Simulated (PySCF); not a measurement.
Gas-phase reaction: 2 C₂H₅F + 2 C₃H₄ (allene) → CF₂ + 3 C₃H₆ (propylene)

Computed with PySCF and rigid-rotor harmonic-oscillator thermochemistry at 1 bar. † marks an energy on the PBE0/def2-TZVP geometry and frequencies; other levels use their own. MP2 and CCSD(T) freeze the core. All species are closed-shell singlets. B3LYP is the form with VWN-RPA correlation. MP2 isn't extrapolated to the basis-set limit; its ΔH°(298 K) is 17.3 kJ in def2-SVP and 34.7 kJ in def2-TZVPP. CCSD(T) isn't extrapolated to the basis-set limit; its ΔH°(298 K) is 10.2 kJ in def2-SVP and 24.9 kJ in def2-TZVPP. The harmonic model lacks anharmonicity and excited electronic states, which grow with temperature; levels with a mode under 35 cm⁻¹ are left out. Internal rotation in C₂H₅F, C₃H₆ (propylene) is treated as a harmonic vibration of one conformer, which makes the entropy rough.

| level | ΔE electronic, kJ | ΔH°(298 K), kJ | ΔS°(298 K), J/K | ΔG°(1600 K), kJ |
|---|---|---|---|---|
| B3LYP/def2-TZVP† | 58 | 57 | 22 | 24 |
| BLYP/def2-TZVP† | 62 | 61 | 22 | 28 |
| CCSD(T)/def2-SVP† | 11 | 10 | 22 | -23 |
| M06-2X/def2-TZVP† | 50 | 50 | 22 | 17 |
| MP2/def2-SVP† | 18 | 17 | 22 | -16 |
| MP2/def2-TZVPP† | 35 | 35 | 22 | 2 |
| PBE/def2-SVP | 43 | 43 | 22 | 10 |
| PBE/def2-TZVP† | 57 | 56 | 22 | 23 |
| PBE0/def2-QZVP† | 53 | 52 | 22 | 19 |
| PBE0/def2-TZVP | 51 | 51 | 22 | 17 |
| ωB97M-V/def2-TZVP† | 32 | 31 | 22 | -2 |
ΔH° is lowest at CCSD(T)/def2-SVP† and highest at BLYP/def2-TZVP†. No reference value is set beside these.
